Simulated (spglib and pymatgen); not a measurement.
# Zr6CuBi2 structure problem

```yaml
crystal:
  lattice:
    - [7.83409, 0.00000, 0.00000]
    - [-3.91705, 6.78452, 0.00000]
    - [0.00000, 0.00000, 3.80799]
  atoms:
    - { symbol: Zr, position: [0.39475, 0.39475, 0.50000] }
    - { symbol: Zr, position: [0.00000, 0.60525, 0.50000] }
    - { symbol: Zr, position: [0.60525, 0.00000, 0.50000] }
    - { symbol: Zr, position: [0.76285, 0.76285, 0.00000] }
    - { symbol: Zr, position: [0.00000, 0.23715, 0.00000] }
    - { symbol: Zr, position: [0.23715, 0.00000, 0.00000] }
    - { symbol: Cu, position: [0.00000, 0.00000, 0.50000] }
    - { symbol: Bi, position: [0.66667, 0.33333, 0.00000] }
    - { symbol: Bi, position: [0.33333, 0.66667, 0.00000] }
```

Problem. Give the reciprocal lattice vectors (with 2π) and the volume of the Brillouin zone.

Solution. rows in 1/Å:
```
0.8020  0.4631  0.0000
0.0000  0.9261  0.0000
0.0000  0.0000  1.6500
```

Zone volume 1.226 Å⁻³.

Problem. Reduce the Γ-centred 4×4×6 Monkhorst–Pack mesh by symmetry and time reversal: how many points are left?

Solution. 16 of 96.

Problem. Which high-symmetry points and path would a band plot use?

Solution. This is not unique; one that fits is the path of Hinuma et al. (seekpath, lattice type hP2): Γ–M, M–K, K–Γ, Γ–A, A–L, L–H, H–A, L–M, H–K.

| point | k1 | k2 | k3 |
|---|---|---|---|
| Γ | 0.0000 | 0.0000 | 0.0000 |
| M | 0.5000 | 0.0000 | 0.0000 |
| K | 0.3333 | 0.3333 | 0.0000 |
| A | 0.0000 | 0.0000 | 0.5000 |
| L | 0.5000 | 0.0000 | 0.5000 |
| H | 0.3333 | 0.3333 | 0.5000 |

Coordinates from mp-1078729 of the Materials Project (computed, not measured). (spglib and pymatgen; tolerance 0.01 Å.)
